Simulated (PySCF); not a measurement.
Gas-phase reaction: 2 Sb(CH₃)₃ + C₆H₆ ⇌ 2 Sb + 3 C₄H₈ (trans-2-butene)

Energies from PySCF (xtb for GFN2), thermal terms from the rigid-rotor harmonic-oscillator model, ideal gas at 1 bar. † marks an energy on the PBE0/def2-TZVP geometry and frequencies; other levels use their own. Open shells (unrestricted): Sb (multiplicity 4); the rest are closed-shell singlets. GFN2 has no spin-polarisation term. B3LYP is the form with VWN-RPA correlation. Sb: scalar-relativistic def2 core potential, no spin-orbit coupling.

B3LYP/def2-TZVP† gives ΔH°(298 K) = 348 kJ.

Question: What do M06-2X/def2-TZVP†, PBE/def2-SVP, GFN2-xTB give?

Answer: M06-2X/def2-TZVP†: 244 kJ; PBE/def2-SVP: 349 kJ; GFN2-xTB: 300 kJ. For scale, ΔH°(298 K) is 348 kJ at this level, 369 kJ at ωB97M-V/def2-TZVP†, and runs from 18 to 524 kJ over the 16 levels computed.
